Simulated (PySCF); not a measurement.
Gas-phase reaction: 5 GeHF3 ⇌ 4 GeF3 + 3 HF + GeH2

Method: PySCF energies plus ideal-gas RRHO corrections (1 bar). † marks an energy on the PBE0/def2-TZVP geometry and frequencies; other levels use their own. MP2 freezes the core. 6-31G* has spherical d functions here. Open shells (unrestricted): GeF3 (multiplicity 2); the rest are closed-shell singlets. B3LYP is the form with VWN-RPA correlation. Ge: all electrons, no relativistic terms. GeHF3, GeF3, GeH2: computed as isolated molecules; such fragments, hydroxides, amides, oligomers or adducts are transient or little studied in the gas. MP2 isn't extrapolated to the basis-set limit.

```json
[
 {"level": "B3LYP/6-31G*", "ΔH°(298 K), kJ": "?"},
 {"level": "B3LYP/def2-TZVP†", "ΔH°(298 K), kJ": "?"},
 {"level": "MP2/def2-SVP†", "ΔH°(298 K), kJ": "1006"},
 {"level": "PBE/def2-SVP", "ΔH°(298 K), kJ": "916"},
 {"level": "PBE0/def2-TZVP", "ΔH°(298 K), kJ": "?"},
 {"level": "r2SCAN/def2-TZVP†", "ΔH°(298 K), kJ": "922"}
]
```

Question: Complete the blanks.

Answer: 
- B3LYP/6-31G*, ΔH°(298 K), kJ: 960
- B3LYP/def2-TZVP†, ΔH°(298 K), kJ: 868
- PBE0/def2-TZVP, ΔH°(298 K), kJ: 900
